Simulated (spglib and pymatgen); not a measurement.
A powder of Zr$_{2}$SiTe$_{2}$As is tetragonal.

Simulated powder pattern, Cu Kα, λ = 1.54184 Å (kinematic, ideal powder, no thermal factors, no anomalous dispersion; the 18 strongest lines at most, above 1 %, up to 2θ = 90°):

```csv
2θ (°),I/Imax (%)
17.26,20
26.01,14
29.47,100
33.78,34
34.92,20
35.48,14
38.17,62
42.65,45
48.52,33
49.37,7.8
50.64,14
57.80,29
66.55,24
71.05,11
72.75,9.2
73.76,15
75.10,8.9
83.63,19
```

Q: Assign Miller indices and find the cell.

A: Centring P, a = b = 3.753 Å, c = 10.277 Å, α = β = γ = 90.00°. Lines: 17.26° (002), 26.01° (003), 29.47° (102), 33.78° (110), 34.92° (111)+(004), 35.48° (103), 38.17° (112), 42.65° (104), 48.52° (200), 49.37° (114)+(201), 50.64° (105), 57.80° (212), 66.55° (214), 71.05° (220), 72.75° (215), 73.76° (117)+(222), 75.10° (206), 83.63° (312)+(118). The structure behind the pattern has space group P-4m2 (No. 115); the lines alone need not fix it.

Coordinates from mp-1215465 of the Materials Project (computed, not measured). By spglib and pymatgen, symprec 0.01 Å.
